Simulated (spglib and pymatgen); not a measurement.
```
CELL_PARAMETERS angstrom
      2.03613    -5.33336     0.00000
      2.03613     5.33336     0.00000
      0.00000     0.00000    14.26579
ATOMIC_POSITIONS crystal
  Y  0.04587 0.95413 0.75000
  Y  0.95413 0.04587 0.25000
  Y  0.66931 0.33069 0.09640
  Y  0.33069 0.66931 0.90360
  Y  0.33069 0.66931 0.59640
  Y  0.66931 0.33069 0.40360
  Ge 0.77262 0.22738 0.75000
  Ge 0.22738 0.77262 0.25000
  Ge 0.00000 0.00000 0.00000
  Ge 0.00000 0.00000 0.50000
  Ge 0.62004 0.37996 0.89096
  Ge 0.37996 0.62004 0.10904
  Ge 0.37996 0.62004 0.39096
  Ge 0.62004 0.37996 0.60904
```

**Question.** Give the reciprocal lattice vectors (with 2π) and the volume of the Brillouin zone.

**Answer.** rows in 1/Å:
```
 1.5429  -0.5890   0.0000
 1.5429   0.5890   0.0000
 0.0000   0.0000   0.4404
```

Zone volume 0.8006 Å⁻³.

**Question.** How many irreducible k-points remain of a Γ-centred 12×12×3 mesh, with time reversal?

**Answer.** 86 of 432.

The structure is the DFT-relaxed one (GGA, GGA+U or r2SCAN) of Materials Project entry mp-17381. (spglib and pymatgen; tolerance 0.01 Å.)
